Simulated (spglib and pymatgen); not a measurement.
Simulated powder pattern, Cu Kα, λ = 1.54184 Å (kinematic, ideal powder, no thermal factors, no anomalous dispersion; the 14 strongest lines at most, above 1 %, up to 2θ = 90°):

| 2θ (°) | I/Imax (%) |
|---|---|
| 19.65 | 63 |
| 21.04 | 31 |
| 24.37 | 77 |
| 26.24 | 71 |
| 29.52 | 100 |
| 35.71 | 51 |
| 36.53 | 26 |
| 37.84 | 54 |
| 38.64 | 71 |
| 39.91 | 70 |
| 44.45 | 26 |
| 48.71 | 51 |
| 61.27 | 39 |
| 74.31 | 43 |

Question: Pick the candidate that matches the pattern.
A) HoAl3, R-3m, hexagonal axes (No. 166), a = b = 6.0514 Å, c = 35.6640 Å, α = β = 90.00°, γ = 120.00°
B) Al2O3, Pbcn (No. 60), a = 7.0899 Å, b = 4.8469 Å, c = 4.9854 Å, α = β = γ = 90.00°
C) AlP, P6₃mc (No. 186), a = b = 3.8635 Å, c = 6.3414 Å, α = β = 90.00°, γ = 120.00°
D) Ho3Al2, P4₂/mnm (No. 136), a = b = 8.1534 Å, c = 7.5904 Å, α = β = γ = 90.00°

Answer: A, HoAl3, R-3m, hexagonal axes (No. 166), a = b = 6.0514 Å, c = 35.6640 Å, α = β = 90.00°, γ = 120.00°

Other candidates: Ho3Al2, DFT-relaxed, Materials Project mp-1106135; AlP, DFT-relaxed, Materials Project mp-8880; Al2O3, DFT-relaxed, Materials Project mp-1938.

Coordinates from mp-898 of the Materials Project (computed, not measured). (spglib and pymatgen; tolerance 0.01 Å.)
